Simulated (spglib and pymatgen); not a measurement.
Simulated powder pattern, Cu Kα, λ = 1.54184 Å (kinematic, ideal powder, no thermal factors, no anomalous dispersion; the 14 strongest lines at most, above 1 %, up to 2θ = 90°):

```tsv
2θ (°)	I/Imax (%)
18.07	13
25.32	14
29.03	100
32.55	85
35.03	31
35.62	21
36.60	20
39.86	13
42.09	23
50.82	20
52.00	18
56.02	13
63.30	12
63.73	11
```

Which structure gives this pattern?
A) TaNO, C2/m (No. 12), a = 13.0895 Å, b = 3.8624 Å, c = 6.7307 Å, α = γ = 90.00°, β = 107.67°
B) TaNO, P2₁/c (No. 14), a = 4.9791 Å, b = 5.0412 Å, c = 5.1953 Å, α = γ = 90.00°, β = 99.56°
C) LaTaO4, Cmc2₁ (No. 36), a = 3.9516 Å, b = 14.7428 Å, c = 5.6456 Å, α = β = γ = 90.00°
D) ScTaN2, P6₃/mmc (No. 194), a = b = 3.0631 Å, c = 10.6231 Å, α = β = 90.00°, γ = 120.00°

B, TaNO, P2₁/c (No. 14), a = 4.9791 Å, b = 5.0412 Å, c = 5.1953 Å, α = γ = 90.00°, β = 99.56°

Other candidates: LaTaO4, DFT-relaxed, Materials Project mp-3998; TaNO, DFT-relaxed, Materials Project mp-5813; ScTaN2, DFT-relaxed, Materials Project mp-1208952.

Coordinates from mp-4165 of the Materials Project (computed, not measured). Worked out with spglib and pymatgen to 0.01 Å.
